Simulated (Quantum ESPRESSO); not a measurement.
## Parameter sweep on AlN (P6_3mc, 8 atoms in the cell)

```
CELL_PARAMETERS angstrom
      3.14921     0.00000     0.00000
     -1.57461     2.72730     0.00000
      0.00000     0.00000    10.30972
ATOMIC_POSITIONS crystal
  Al 0.00000 0.00000 0.00000
  Al 0.00000 0.00000 0.50000
  Al 0.66667 0.33333 0.75018
  Al 0.33333 0.66667 0.25018
  N  0.00000 0.00000 0.81216
  N  0.00000 0.00000 0.31216
  N  0.66667 0.33333 0.56329
  N  0.33333 0.66667 0.06329
```

Base run A: PBEsol, GBRV 1.5 ultrasoft (PBESOL) pseudopotentials (Quantum ESPRESSO), self-consistent single point.

Its settings: ecutwfc = 40 Ry; ecutrho = 200 Ry; occupations = smearing; smearing = gaussian; degauss = 0.0036749 Ry; potentials = {Al: al_pbesol_v1.uspp.F.UPF, N: n_pbesol_v1.2.uspp.F.UPF}; K_POINTS = automatic 10 10 3 1 1 1; conv_thr = 1e-09 Ry.

The starting cell was generated: these elements placed on a structure prototype, without a prior relaxation; it need not be a known phase or ordering of this composition. Its lattice was rescaled by a random factor within 2.5 % of one. In the base run, with a pressure of about -10 GPa the cell is away from its equilibrium volume at this level. The shifted mesh does not hold Γ, so a gap read on it misses any band edge there.

ΔF is the free energy per atom less that of run A. 

| run | change | ΔF (meV/atom) | pressure (GPa) | largest force (eV/Å) | gap on the mesh (eV) | iterations |
|---|---|---|---|---|---|---|
| A | base | 0.00 | -9.64 | 0.266 | 3.950 | 13 |
| B | diagonalization: default → cg | 0.00 | -9.64 | 0.266 | 3.950 | 13 |
| C | diagonalization: default → paro | 0.00 | -9.64 | 0.266 | 3.950 | 9 |
| D | diagonalization: default → rmm-davidson | 0.00 | -9.64 | 0.266 | 3.950 | 14 |
| E | diagonalization: default → rmm-paro | 0.00 | -9.64 | 0.266 | 3.950 | 18 |
| F | diago_david_ndim: default → 3 | 0.00 | -9.64 | 0.266 | 3.950 | 11 |
| G | diago_david_ndim: default → 4 | 0.00 | -9.64 | 0.266 | 3.950 | 11 |
| H | diago_full_acc: default → true | 0.00 | -9.64 | 0.266 | 3.950 | 13 |

Runs B, C, D, E, F, G, H ended on the same solution as A (within 1 meV/atom). The fewest iterations to that state were 9 (C); the most were 18.
